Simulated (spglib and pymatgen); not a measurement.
Input:

```yaml
crystal:
  lattice:
    - [7.13328, 0.00000, 0.00000]
    - [0.00000, 4.31423, 0.00000]
    - [0.00000, 0.00000, 7.77179]
  atoms:
    - { symbol: Ca, position: [0.02276, 0.25000, 0.32416] }
    - { symbol: Ca, position: [0.97724, 0.75000, 0.67584] }
    - { symbol: Ca, position: [0.47724, 0.75000, 0.82416] }
    - { symbol: Ca, position: [0.52276, 0.25000, 0.17584] }
    - { symbol: Al, position: [0.14210, 0.25000, 0.93678] }
    - { symbol: Al, position: [0.85790, 0.75000, 0.06322] }
    - { symbol: Al, position: [0.35790, 0.75000, 0.43678] }
    - { symbol: Al, position: [0.64210, 0.25000, 0.56322] }
    - { symbol: Pt, position: [0.28752, 0.25000, 0.61916] }
    - { symbol: Pt, position: [0.71248, 0.75000, 0.38084] }
    - { symbol: Pt, position: [0.21248, 0.75000, 0.11916] }
    - { symbol: Pt, position: [0.78752, 0.25000, 0.88084] }
```

Task: Determine the space group and list the independent atoms.

Result: Orthorhombic, point group mmm, Pearson symbol oP12; the primitive cell holds 12 atoms. Sites, in one of the equivalent choices of origin:

Space group Pnma (No. 62); a = 7.133 Å, b = 4.314 Å, c = 7.772 Å, α = β = γ = 90.00°

```json
[
 {"atom": "Ca", "site": "4c", "symmetry": ".m.", "x": "0.0228", "y": "0.2500", "z": "0.3242"},
 {"atom": "Al", "site": "4c", "symmetry": ".m.", "x": "0.1421", "y": "0.2500", "z": "0.9368"},
 {"atom": "Pt", "site": "4c", "symmetry": ".m.", "x": "0.2125", "y": "0.7500", "z": "0.1192"}
]
```

Structure: Materials Project mp-1102631, relaxed with DFT. (spglib and pymatgen; tolerance 0.01 Å.)
